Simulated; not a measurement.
The lowest doublet and quartet of FSi (SMILES F[Si]); geometries from B3LYP-D3(BJ)/def2-TZVP, each state relaxed from the structure named, with no frequency check.
Doublet (charge 0, multiplicity 2):
```xyz
2

F      0.0000     0.0000    -0.9855
Si     0.0000     0.0000     0.6335
```
Quartet (charge 0, multiplicity 4):
```xyz
2

F      0.000     0.000    -0.990
Si     0.000     0.000     0.637
```

A positive gap puts the quartet lower; no zero-point energy. U- takes an unrestricted doublet. The quartet is unrestricted in single-reference levels. Active spaces average the two states.

Cores are frozen in the correlated methods.

Run with an electronic-structure code.

U-PBE/def2-TZVPP gives -3.577 eV for the gap E(doublet) − E(quartet), adiabatic.

Task: How do the other levels lie against it? Give each less PBE: U-r2SCAN/def2-TZVPP, U-PBE0/def2-TZVPP, U-wB97M-V/def2-TZVPP, U-B2PLYP/def2-TZVPP, U-MP2/cc-pV(Q+d)Z, U-CCSD(T)/cc-pV(Q+d)Z, SC-NEVPT2 on SA-CASSCF(3,4)/cc-pV(Q+d)Z, FIC-MRCISD+Q on SA-CASSCF(3,4)/cc-pV(Q+d)Z.

Result: U-r2SCAN/def2-TZVPP 0.376; U-PBE0/def2-TZVPP 0.097; U-wB97M-V/def2-TZVPP -0.431; U-B2PLYP/def2-TZVPP -0.157; U-MP2/cc-pV(Q+d)Z 0.245; U-CCSD(T)/cc-pV(Q+d)Z 0.018; SC-NEVPT2 on SA-CASSCF(3,4)/cc-pV(Q+d)Z 0.080; FIC-MRCISD+Q on SA-CASSCF(3,4)/cc-pV(Q+d)Z 0.035 eV. 6 of 8 lie above PBE; the widest gap is to U-wB97M-V/def2-TZVPP.
